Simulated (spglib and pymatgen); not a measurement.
# Sr₂NCl: a form to analyse

```
CELL_PARAMETERS angstrom
      1.94655     1.12384     7.03882
     -1.94655     1.12384     7.03882
      0.00000    -2.24768     7.03882
ATOMIC_POSITIONS crystal
  Sr 0.76960 0.76960 0.76960
  Sr 0.23040 0.23040 0.23040
  N  0.50000 0.50000 0.50000
  Cl 0.00000 0.00000 0.00000
```

### Question
Give the reciprocal lattice vectors (with 2π) and the volume of the Brillouin zone.

### Answer
rows in 1/Å:
```
 1.6139   0.9318   0.2975
-1.6139   0.9318   0.2975
 0.0000  -1.8636   0.2975
```

Zone volume 2.685 Å⁻³.

### Question
How many irreducible k-points remain of a Γ-centred 10×10×10 mesh, with time reversal?

### Answer
116 of 1000.

Structure: Materials Project mp-23033, relaxed with DFT. (spglib and pymatgen; tolerance 0.01 Å.)
